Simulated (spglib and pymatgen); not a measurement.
K₃I₂Br: trigonal, a = 4.8989 Å, b = 4.8989 Å, c = 12.0428 Å, α = 90.00°, β = 90.00°, γ = 120.00°.

Task: Compute d for (3 -1 2) and (232) and their interplanar angle.

Result: d(3 -1 2) = 1.550 Å, d(232) = 0.961 Å, angle between normals 54.6°; both lie in the zone [-8 -2 11].

Task: Give the spacings of the planes (232) and (2 2 -1) and the angle between them.

Result: d(232) = 0.961 Å, d(2 2 -1) = 1.218 Å, angle between normals 16.4°; both lie in the zone [-7 6 -2].

Task: Compute d for (031) and (2 1 -2) and their interplanar angle.

Result: d(031) = 1.405 Å, d(2 1 -2) = 1.550 Å, angle between normals 45.9°; both lie in the zone [-7 2 -6].

The structure is the DFT-relaxed one (GGA, GGA+U or r2SCAN) of Materials Project entry mp-1223867. By spglib and pymatgen, symprec 0.01 Å.
